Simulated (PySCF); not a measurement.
Gas-phase reaction: SiH3F + O3 → SiF(OH)3

Energies from PySCF, thermal terms from the rigid-rotor harmonic-oscillator model, ideal gas at 1 bar. † marks an energy on the PBE0/def2-TZVP geometry and frequencies; other levels use their own. MP2 and CCSD(T) freeze the core. 6-31G* has spherical d functions here. All species are closed-shell singlets. B3LYP is the form with VWN-RPA correlation. No R ln 2 is added for the mirror-image form of SiF(OH)3. SiF(OH)3: computed as isolated molecules; such fragments, hydroxides, amides, oligomers or adducts are transient or little studied in the gas. MP2 isn't extrapolated to the basis-set limit; its ΔH°(298 K) is -1119.4 kJ in def2-SVP and -1200.4 kJ in def2-TZVPP. CCSD(T) isn't extrapolated to the basis-set limit; its ΔH°(298 K) is -1103.4 kJ in def2-SVP and -1190.7 kJ in def2-TZVPP. The harmonic model lacks anharmonicity and excited electronic states, which grow with temperature; levels with a mode under 35 cm⁻¹ are left out. Strong static correlation: O3. Internal rotation in SiF(OH)3 is treated as a harmonic vibration of one conformer, which makes the entropy rough. Warning, large T1 diagnostic: O3 (CCSD(T)/def2-SVP†, CCSD(T)/def2-TZVPP†). Warning, point group unlike the PBE0 one: SiF(OH)3 (B3LYP/6-31G*, PBE/def2-SVP).

| level | ΔE electronic, kJ | ΔH°(298 K), kJ | ΔS°(298 K), J/K | ΔG°(1600 K), kJ |
|---|---|---|---|---|
| B3LYP/6-31G* | -1095 | -1068 | -132 | -882 |
| CCSD(T)/def2-SVP† | -1132 | -1103 | -149 | -891 |
| CCSD(T)/def2-TZVPP† | -1219 | -1191 | -149 | -978 |
| HF/6-31G* | -1306 | -1280 | -142 | -1081 |
| MP2/def2-TZVPP† | -1229 | -1200 | -149 | -988 |
| PBE/def2-SVP | -1039 | -1011 | -133 | -821 |
| PBE0/def2-QZVP† | -1214 | -1186 | -149 | -973 |
| PBE0/def2-TZVP | -1197 | -1169 | -149 | -956 |
| LDA/def2-TZVP† | -1177 | -1148 | -149 | -936 |
| ωB97M-V/def2-TZVP† | -1238 | -1210 | -149 | -997 |
| ωB97X-V/def2-TZVP† | -1210 | -1181 | -149 | -969 |
ΔH° is lowest at HF/6-31G* and highest at PBE/def2-SVP. No reference value is set beside these.
